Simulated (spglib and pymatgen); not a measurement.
**Sr$_{3}$Fe$_{2}$(ClO$_{2}$)$_{2}$ structure problem**

A powder of Sr$_{3}$Fe$_{2}$(ClO$_{2}$)$_{2}$ is tetragonal.

Simulated powder pattern, Mo Kα, λ = 0.71073 Å (kinematic, ideal powder, no thermal factors, no anomalous dispersion; the 18 strongest lines at most, above 1 %, up to 2θ = 45°):

```tsv
2θ (°)	I/Imax (%)
3.58	24
7.16	6.4
10.16	6.3
13.44	10
14.15	56
16.07	100
17.81	16
20.07	38
25.26	6.4
25.82	51
28.53	13
29.07	9.9
31.98	11
32.47	11
32.91	12
38.85	13
41.19	6.5
44.11	8.6
```

Index the lines and give the lattice centring and cell parameters.

Centring I, a = 4.079 Å, b = 4.079 Å, c = 22.749 Å, α = 90.00°, β = 90.00°, γ = 90.00°. Lines: 3.58° (002), 7.16° (004), 10.16° (101), 13.44° (105), 14.15° (110), 16.07° (107), 17.81° (116), 20.07° (200), 25.26° (0 0 14), 25.82° (217), 28.53° (220), 29.07° (1 1 14), 31.98° (310), 32.47° (2 0 14), 32.91° (307), 38.85° (327), 41.19° (3 1 14), 44.11° (417). The structure behind the pattern has space group I4/mmm (No. 139); the lines alone need not fix it.

Structure: Materials Project mp-1103214, relaxed with DFT. Analysis: spglib and pymatgen, 0.01 Å.
